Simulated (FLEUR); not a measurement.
# 1 ML Co on Au(001), 1 substrate layers: parallel and opposed starts

Does 1 ML Co on Au(001), 1 substrate layers prefer parallel or opposed moments?

Method: PBEsol; all-electron FLAPW film, Dirac cores, scalar-relativistic bands, in FLEUR MaX-R8.1.

Most raw output is cut from this account.

### Step 1. Starting point

The cell holds 2 atoms: 1 Au and 1 Co. Cell: a = 2.878 Å, b = 2.878 Å, c = 15.758 Å, α = 90.0°, β = 90.0°, γ = 90.0°. Pseudomorphic film on a typed substrate lattice, hard-sphere layer spacings, unrelaxed. Vacuum lies along c.

Structure file:

```cif
data_structure
_symmetry_space_group_name_H-M 'P 1'
_symmetry_Int_Tables_number 1
_cell_length_a 2.8779
_cell_length_b 2.8779
_cell_length_c 15.7576
_cell_angle_alpha 90.000
_cell_angle_beta 90.000
_cell_angle_gamma 90.000
_cell_volume 130.51
loop_
_atom_site_label
_atom_site_type_symbol
_atom_site_fract_x
_atom_site_fract_y
_atom_site_fract_z
_atom_site_occupancy
Au1 Au 0.00000 0.00000 0.44423 1
Co2 Co 0.50000 0.50000 0.55577 1
```

### Step 2. Start 1: ferro +

The parallel start is the test of whether parallel moments hold.

inpgen writes inp.xml from crystal.txt; cutoffs, mixing, functional, smearing and local orbitals are then set in the file. The k list default-1 (kpts.xml, not shown) is a Γ-centred 10×10×1 mesh; where the ranks do not divide the number of points, some are split in two of half the weight.

inp.xml

```
<?xml version="1.0" encoding="UTF-8" standalone="no"?>
<fleurInput fleurInputVersion="0.39">
   <comment>
      CoAu
   </comment>
   <calculationSetup>
      <cutoffs Kmax="3.6" Gmax="10.8" GmaxXC="10.8" numbands="0"/>
      <scfLoop itmax="120" minDistance="0.00002" maxIterBroyd="15" imix="Anderson" alpha="0.03" precondParam="0.0" spinf="2.0" sdNocoIR="T"/>
      <coreElectrons ctail="T" frcor="F" kcrel="0" coretail_lmax="0"/>
      <xcFunctional name="PBEs" relativisticCorrections="F"/>
      <magnetism jspins="2"/>
      <soc l_soc="F" theta="0.0" phi="0.0" spav="F"/>
      <expertModes spex="0" secvar="F"/>
      <geometryOptimization l_f="F" forcealpha="1.0" forcemix="BFGS" epsdisp="0.00001" epsforce="0.00001"/>
      <ldaU l_linMix="F" mixParam="0.05" spinf="1.0"/>
   </calculationSetup>
   <cell>
      <bzIntegration valenceElectrons="34.0" mode="hist" fermiSmearingEnergy="0.00183747">
         <kPointListSelection listName="default-1"/>
         <xi:include xmlns:xi="http://www.w3.org/2001/XInclude" href="kpts.xml"> </xi:include>
      </bzIntegration>
      <xi:include xmlns:xi="http://www.w3.org/2001/XInclude" href="sym.xml"> </xi:include>
      <filmLattice scale="1.0" dVac="8.94" dTilda="11.44">
         <bravaisMatrixFilm>
            <row-1>    5.4384900571394548     0.0000000000000000</row-1>
            <row-2>    0.0000000000000000     5.4384900571394548</row-2>
         </bravaisMatrixFilm>
         <vacuumEnergyParameters vacuum="1" spinUp="-.25" spinDown="-.25"/>
         <vacuumEnergyParameters vacuum="2" spinUp="-.25" spinDown="-.25"/>
      </filmLattice>
   </cell>
   <atomSpecies>
      <species name="Gold (Au)" element="Au" atomicNumber="79">
         <mtSphere radius="2.41" gridPoints="797" logIncrement="0.017"/>
         <atomicCutoffs lmax="10" lnonsphr="8"/>
         <electronConfig flipSpins="F">
            <coreConfig>(1s1/2) (2s1/2) (2p1/2) (2p3/2) (3s1/2) (3p1/2) (3p3/2) (4s1/2) (3d3/2) (3d5/2) (4p1/2) (4p3/2) (5s1/2) (4d3/2) (4d5/2) (4f5/2) (4f7/2)</coreConfig>
            <valenceConfig>(5p1/2) (5p3/2) (6s1/2) (5d3/2) (5d5/2)</valenceConfig>
            <stateOccupation state="(6s1/2)" spinUp="0.500000" spinDown="0.500000"/>
         </electronConfig>
         <energyParameters s="6" p="6" d="5" f="5"/>
         <lo type="SCLO" l="1" n="5" eDeriv="0"/>
      </species>
      <species name="Cobalt (Co2.001" element="Co" atomicNumber="27">
         <mtSphere radius="2.41" gridPoints="797" logIncrement="0.015"/>
         <atomicCutoffs lmax="10" lnonsphr="8"/>
         <electronConfig flipSpins="F">
            <coreConfig>(1s1/2) (2s1/2) (2p1/2) (2p3/2)</coreConfig>
            <valenceConfig>(3s1/2) (3p1/2) (3p3/2) (4s1/2) (3d3/2) (3d5/2)</valenceConfig>
            <stateOccupation state="(3d3/2)" spinUp="1.5005" spinDown="1.2995"/>
            <stateOccupation state="(3d5/2)" spinUp="3.0" spinDown="1.2"/>
         </electronConfig>
         <energyParameters s="4" p="4" d="3" f="4"/>
         <lo type="SCLO" l="0" n="3" eDeriv="0"/>
         <lo type="SCLO" l="1" n="3" eDeriv="0"/>
      </species>
   </atomSpecies>
   <atomGroups>
      <atomGroup species="Gold (Au)">
         <filmPos label="                   1">.0000000000 .0000000000 -1.6607277611</filmPos>
         <force calculate="T" relaxXYZ="TTT"/>
      </atomGroup>
      <atomGroup species="Cobalt (Co2.001">
         <filmPos label="                   2">1.000/2.000 1.000/2.000 1.6607277611</filmPos>
         <force calculate="T" relaxXYZ="TTT"/>
      </atomGroup>
   </atomGroups>
   <output dos="F" band="F" slice="F">
      <bandDOS minEnergy="-.5*Htr" maxEnergy="0.5*Htr" sigma="0.015" storeEVData="T"/>
      <plotting iplot="0" polar="F">
         <plot TwoD="T" vec1="  1.0  0.0  0.0" vec2="  0.0  1.0  0.0" vec3="  0.0  0.0  1.0" zero="  0.0  0.0 -0.5" file="plot"/>
      </plotting>
      <moessbauerParams electricFieldGradient="F" isomerShift="F" coreHyperfine="F" valenceHyperfine="F"/>
   </output>
</fleurInput>
```

crystal.txt

```
CoAu
&input film=T cartesian=F /
2.87792500000  0.00000000000  0.00000000000
0.00000000000  2.87792500000  0.00000000000
0.00000000000  0.00000000000  1.00000000000
1.8897261246
1.0 1.0 1.0

2
79 0.00000000000  0.00000000000  -1.66072776106
27 0.50000000000  0.50000000000  1.66072776106 : 2.001

&kpt div1=10 div2=10 div3=1 gamma=T /
```

Started as:

```console
OMP_NUM_THREADS=1 inpgen -f crystal.txt > inpgen.log  # inp.xml is then edited as shown
OMP_NUM_THREADS=1 mpirun -n 4 fleur_MPI > fleur.log
```

The job ended after 2.6 min (4 MPI ranks of Arm Neoverse N1, shared host; peak memory 0.31 GiB).

Read from the output:

```
free energy                                                       : -556059.9979 eV
program's band gap on this mesh (in a metal only a level spacing) : 0.02319 eV
magnetization                                                     : 1.980 μB
final state                                                       : ferromagnetic
largest moment                                                    : 2.024 μB
```

After 65 cycles the largest moment stands at 2.02 μB.

### Step 3. Start 2: antiferro q=(0,1/2,0) +-

Reversing part of the moments tests the sign of the couplings between them.

The cell is doubled to 4 atoms to hold this order. The mesh is halved along the doubled vector, so that both cells sample the same points. The k list default-1 (kpts.xml, not shown) is a Γ-centred 10×5×1 mesh.

inp.xml, as its differences from that of step 2:

```diff
@@ -17,3 +17,3 @@
    <cell>
-      <bzIntegration valenceElectrons="34.0" mode="hist" fermiSmearingEnergy="0.00183747">
+      <bzIntegration valenceElectrons="68.0" mode="hist" fermiSmearingEnergy="0.00183747">
          <kPointListSelection listName="default-1"/>
@@ -25,3 +25,3 @@
             <row-1>    5.4384900571394548     0.0000000000000000</row-1>
-            <row-2>    0.0000000000000000     5.4384900571394548</row-2>
+            <row-2>    0.0000000000000000    10.8769801142789095</row-2>
          </bravaisMatrixFilm>
@@ -56,2 +56,15 @@
       </species>
+      <species name="Cobalt (Co-2.001" element="Co" atomicNumber="27">
+         <mtSphere radius="2.41" gridPoints="797" logIncrement="0.015"/>
+         <atomicCutoffs lmax="10" lnonsphr="8"/>
+         <electronConfig flipSpins="F">
+            <coreConfig>(1s1/2) (2s1/2) (2p1/2) (2p3/2)</coreConfig>
+            <valenceConfig>(3s1/2) (3p1/2) (3p3/2) (4s1/2) (3d3/2) (3d5/2)</valenceConfig>
+            <stateOccupation state="(3d3/2)" spinUp="1.2995" spinDown="1.5005"/>
+            <stateOccupation state="(3d5/2)" spinUp="1.2" spinDown="3.0"/>
+         </electronConfig>
+         <energyParameters s="4" p="4" d="3" f="4"/>
+         <lo type="SCLO" l="0" n="3" eDeriv="0"/>
+         <lo type="SCLO" l="1" n="3" eDeriv="0"/>
+      </species>
    </atomSpecies>
@@ -60,2 +73,3 @@
          <filmPos label="                   1">.0000000000 .0000000000 -1.6607277611</filmPos>
+         <filmPos label="                   2">.0000000000 1.000/2.000 -1.6607277611</filmPos>
          <force calculate="T" relaxXYZ="TTT"/>
@@ -63,3 +77,7 @@
       <atomGroup species="Cobalt (Co2.001">
-         <filmPos label="                   2">1.000/2.000 1.000/2.000 1.6607277611</filmPos>
+         <filmPos label="                   3">1.000/2.000 1.000/4.000 1.6607277611</filmPos>
+         <force calculate="T" relaxXYZ="TTT"/>
+      </atomGroup>
+      <atomGroup species="Cobalt (Co-2.001">
+         <filmPos label="                   4">1.000/2.000 -1.000/4.000 1.6607277611</filmPos>
          <force calculate="T" relaxXYZ="TTT"/>
```

crystal.txt

```
CoAu
&input film=T cartesian=F /
2.87792500000  0.00000000000  0.00000000000
0.00000000000  5.75585000000  0.00000000000
0.00000000000  0.00000000000  1.00000000000
1.8897261246
1.0 1.0 1.0

4
79 0.00000000000  0.00000000000  -1.66072776106
79 0.00000000000  0.50000000000  -1.66072776106
27 0.50000000000  0.25000000000  1.66072776106 : 2.001
27 0.50000000000  0.75000000000  1.66072776106 : -2.001

&kpt div1=10 div2=5 div3=1 gamma=T /
```

Elapsed: 7.2 min, on 4 MPI ranks; peak memory 0.64 GiB.

Spin moment in the muffin-tin sphere by atom:

| atom | spin moment in the muffin-tin sphere (μB) |
| --- | --- |
| Au1 | 0.00 |
| Au2 | 0.00 |
| Co3 | 2.04 |
| Co4 | -2.04 |

Numbers from this step:

* free energy: -1112119.7174 eV
* program's band gap on this mesh (in a metal only a level spacing): 0.02103 eV
* magnetization: 0 μB
* final state: antiferromagnetic

It lies 139 meV a seeded atom over the first start, and its largest moment is 2.04 μB against 2.02 μB.

### Step 4. Run 3 (antiferro q=(1/2,1/2,0) +-)

Another pattern of signs weighs the neighbour shells otherwise.

The cell is doubled to 4 atoms to hold this order. The mesh is halved along the doubled vector, so that both cells sample the same points. The k list default-1 (kpts.xml, not shown) is a Γ-centred 5×10×1 mesh.

inp.xml, as its differences from that of step 3:

```diff
@@ -24,4 +24,4 @@
          <bravaisMatrixFilm>
-            <row-1>    5.4384900571394548     0.0000000000000000</row-1>
-            <row-2>    0.0000000000000000    10.8769801142789095</row-2>
+            <row-1>   10.8769801142789095     0.0000000000000000</row-1>
+            <row-2>    5.4384900571394548     5.4384900571394548</row-2>
          </bravaisMatrixFilm>
@@ -73,3 +73,3 @@
          <filmPos label="                   1">.0000000000 .0000000000 -1.6607277611</filmPos>
-         <filmPos label="                   2">.0000000000 1.000/2.000 -1.6607277611</filmPos>
+         <filmPos label="                   2">1.000/2.000 .0000000000 -1.6607277611</filmPos>
          <force calculate="T" relaxXYZ="TTT"/>
@@ -77,3 +77,3 @@
       <atomGroup species="Cobalt (Co2.001">
-         <filmPos label="                   3">1.000/2.000 1.000/4.000 1.6607277611</filmPos>
+         <filmPos label="                   3">.0000000000 1.000/2.000 1.6607277611</filmPos>
          <force calculate="T" relaxXYZ="TTT"/>
@@ -81,3 +81,3 @@
       <atomGroup species="Cobalt (Co-2.001">
-         <filmPos label="                   4">1.000/2.000 -1.000/4.000 1.6607277611</filmPos>
+         <filmPos label="                   4">1.000/2.000 1.000/2.000 1.6607277611</filmPos>
          <force calculate="T" relaxXYZ="TTT"/>
```

crystal.txt

```
CoAu
&input film=T cartesian=F /
5.75585000000  0.00000000000  0.00000000000
2.87792500000  2.87792500000  0.00000000000
0.00000000000  0.00000000000  1.00000000000
1.8897261246
1.0 1.0 1.0

4
79 0.00000000000  0.00000000000  -1.66072776106
79 0.50000000000  0.00000000000  -1.66072776106
27 0.00000000000  0.50000000000  1.66072776106 : 2.001
27 0.50000000000  0.50000000000  1.66072776106 : -2.001

&kpt div1=5 div2=10 div3=1 gamma=T /
```

Run time: 17 min. Hardware: 4 MPI ranks; peak memory 0.63 GiB.

The run was cut off at its time limit.

After 118 cycles the density distance stands at 0.030 me/bohr³, falling at every cycle, but slowly.

### Step 5. Start 4: no spin polarisation

Without spin polarisation no moment can form, so the difference from the other runs is what forming moments gains.

The k list default-1 (kpts.xml, not shown) is a Γ-centred 10×10×1 mesh.

inp.xml, as its differences from that of step 4:

```diff
@@ -10,3 +10,3 @@
       <xcFunctional name="PBEs" relativisticCorrections="F"/>
-      <magnetism jspins="2"/>
+      <magnetism jspins="1"/>
       <soc l_soc="F" theta="0.0" phi="0.0" spav="F"/>
@@ -17,3 +17,3 @@
    <cell>
-      <bzIntegration valenceElectrons="68.0" mode="hist" fermiSmearingEnergy="0.00183747">
+      <bzIntegration valenceElectrons="34.0" mode="hist" fermiSmearingEnergy="0.00183747">
          <kPointListSelection listName="default-1"/>
@@ -24,4 +24,4 @@
          <bravaisMatrixFilm>
-            <row-1>   10.8769801142789095     0.0000000000000000</row-1>
-            <row-2>    5.4384900571394548     5.4384900571394548</row-2>
+            <row-1>    5.4384900571394548     0.0000000000000000</row-1>
+            <row-2>    0.0000000000000000     5.4384900571394548</row-2>
          </bravaisMatrixFilm>
@@ -43,3 +43,3 @@
       </species>
-      <species name="Cobalt (Co2.001" element="Co" atomicNumber="27">
+      <species name="Cobalt (Co)" element="Co" atomicNumber="27">
          <mtSphere radius="2.41" gridPoints="797" logIncrement="0.015"/>
@@ -49,17 +49,4 @@
             <valenceConfig>(3s1/2) (3p1/2) (3p3/2) (4s1/2) (3d3/2) (3d5/2)</valenceConfig>
-            <stateOccupation state="(3d3/2)" spinUp="1.5005" spinDown="1.2995"/>
-            <stateOccupation state="(3d5/2)" spinUp="3.0" spinDown="1.2"/>
-         </electronConfig>
-         <energyParameters s="4" p="4" d="3" f="4"/>
-         <lo type="SCLO" l="0" n="3" eDeriv="0"/>
-         <lo type="SCLO" l="1" n="3" eDeriv="0"/>
-      </species>
-      <species name="Cobalt (Co-2.001" element="Co" atomicNumber="27">
-         <mtSphere radius="2.41" gridPoints="797" logIncrement="0.015"/>
-         <atomicCutoffs lmax="10" lnonsphr="8"/>
-         <electronConfig flipSpins="F">
-            <coreConfig>(1s1/2) (2s1/2) (2p1/2) (2p3/2)</coreConfig>
-            <valenceConfig>(3s1/2) (3p1/2) (3p3/2) (4s1/2) (3d3/2) (3d5/2)</valenceConfig>
-            <stateOccupation state="(3d3/2)" spinUp="1.2995" spinDown="1.5005"/>
-            <stateOccupation state="(3d5/2)" spinUp="1.2" spinDown="3.0"/>
+            <stateOccupation state="(3d3/2)" spinUp="1.400000" spinDown="1.400000"/>
+            <stateOccupation state="(3d5/2)" spinUp="2.100000" spinDown="2.100000"/>
          </electronConfig>
@@ -73,11 +60,6 @@
          <filmPos label="                   1">.0000000000 .0000000000 -1.6607277611</filmPos>
-         <filmPos label="                   2">1.000/2.000 .0000000000 -1.6607277611</filmPos>
          <force calculate="T" relaxXYZ="TTT"/>
       </atomGroup>
-      <atomGroup species="Cobalt (Co2.001">
-         <filmPos label="                   3">.0000000000 1.000/2.000 1.6607277611</filmPos>
-         <force calculate="T" relaxXYZ="TTT"/>
-      </atomGroup>
-      <atomGroup species="Cobalt (Co-2.001">
-         <filmPos label="                   4">1.000/2.000 1.000/2.000 1.6607277611</filmPos>
+      <atomGroup species="Cobalt (Co)">
+         <filmPos label="                   2">1.000/2.000 1.000/2.000 1.6607277611</filmPos>
          <force calculate="T" relaxXYZ="TTT"/>
```

crystal.txt

```
CoAu
&input film=T cartesian=F /
2.87792500000  0.00000000000  0.00000000000
0.00000000000  2.87792500000  0.00000000000
0.00000000000  0.00000000000  1.00000000000
1.8897261246
1.0 1.0 1.0

2
79 0.00000000000  0.00000000000  -1.66072776106
27 0.50000000000  0.50000000000  1.66072776106

&kpt div1=10 div2=10 div3=1 gamma=T /
```

It took 45 s on 4 MPI ranks; peak memory 0.25 GiB; 3 min of CPU time.

Numbers from this step:

```
free energy                                                       : -556059.4061 eV
program's band gap on this mesh (in a metal only a level spacing) : 0.004844 eV
final state                                                       : non-magnetic (no spin polarisation)
```

It lies 592 meV a seeded atom over the first start.

### Step 6. Ranking

Free energies are divided by the number of seeded atoms, so that cells of unlike size compare. Wavevectors q in the names are fractions of the primitive cell's reciprocal vectors.

Orders:

```csv
start,final state,typed order kept,energy over the lowest (meV a seeded atom),largest sphere moment (μB),net moment (μB a primitive cell),mesh matched,CPU time (s)
ferro +,ferromagnetic,yes,0,2.024,1.98,yes,614.4
"antiferro q=(0,1/2,0) +-",antiferromagnetic,yes,139.1,2.037,0,yes,1716
no spin polarisation,non-magnetic,-,591.7,0,0,yes,177.4
```

### Step 7. Spin–orbit coupling, moments along z

Spin–orbit coupling ties the spins to the lattice and lets orbital moments form.

A new self-consistent run of the start ferro +, with the moments along z.

inp.xml, as its differences from that of step 2:

```diff
@@ -6,3 +6,3 @@
    <calculationSetup>
-      <cutoffs Kmax="3.6" Gmax="10.8" GmaxXC="10.8" numbands="0"/>
+      <cutoffs Kmax="3.6" Gmax="10.8" GmaxXC="10.8" numbands="74"/>
       <scfLoop itmax="120" minDistance="0.00002" maxIterBroyd="15" imix="Anderson" alpha="0.03" precondParam="0.0" spinf="2.0" sdNocoIR="T"/>
@@ -11,3 +11,3 @@
       <magnetism jspins="2"/>
-      <soc l_soc="F" theta="0.0" phi="0.0" spav="F"/>
+      <soc l_soc="T" theta="0.0" phi="0.0" spav="F"/>
       <expertModes spex="0" secvar="F"/>
```

crystal.txt, as its differences from that of step 2:

```diff
@@ -12,2 +12,3 @@
 
+&soc 0.0000000 0.0000000 /
 &kpt div1=10 div2=10 div3=1 gamma=T /
```

Run time: 4 min. Hardware: 4 MPI ranks; peak memory 0.38 GiB.

This step gave:

- free energy: -556061.1176 eV
- program's band gap on this mesh (in a metal only a level spacing): 0 eV
- magnetization: 1.985 μB
- final state: ferromagnetic
- largest moment: 2.023 μB
- orbital moment along the spin: 0.1485 μB

Orbital moment in the sphere, along the spin axis by atom:

```
atom  orbital moment in the sphere, along the spin axis (μB)
 Au1                                                   0.023
 Co2                                                   0.149
```

### Step 8. What came out

```
lowest state found                                                          : ferromagnetic (typed ferro +)
largest site spin moment                                                    : 2.02 μB
next finished state                                                         : antiferromagnetic, 139 meV a seeded atom higher
energy gained by spin polarisation                                          : 592 meV a seeded atom
orbital moment on the atom of largest spin, along its spin (spin–orbit run) : 0.149 μB
```

What this shows: The lowest state found is ferromagnetic, reached from the start ferro +, with moments up to 2.02 μB. The next finished state costs 139 meV a seeded atom. Forming the largest moments gains far more than ordering them, so they should outlast the ordering temperature. 1 start gave no converged result and is missing from the ranking; where cut off, the energy had nearly settled 224 meV a seeded atom over the lowest. The orbital moment is parallel to the spin, as Hund's third rule has it for a shell over half filled. Only 4 starts were tried; other patterns of signs, canted and longer-period orders were not. With one substrate layer the cell is a free-standing, unrelaxed film and no surface.

[Logs and program files are shortened in this print: banners, set-up blocks, solver, clock and traceback lines can be left out without a mark of their own.]

[Logs are printed without paths, hosts, clocks, repeated set-up lines and the standing remarks that a program may print on its own settings, such as how far it seeks lower states.]

[Hosts, paths, dates, database ids (printed as entryN), source tags and the programs' standing remarks are cut or masked in the printed files.]

[Where a cell is said to come from a database of computed structures, the database is the Materials Project.]
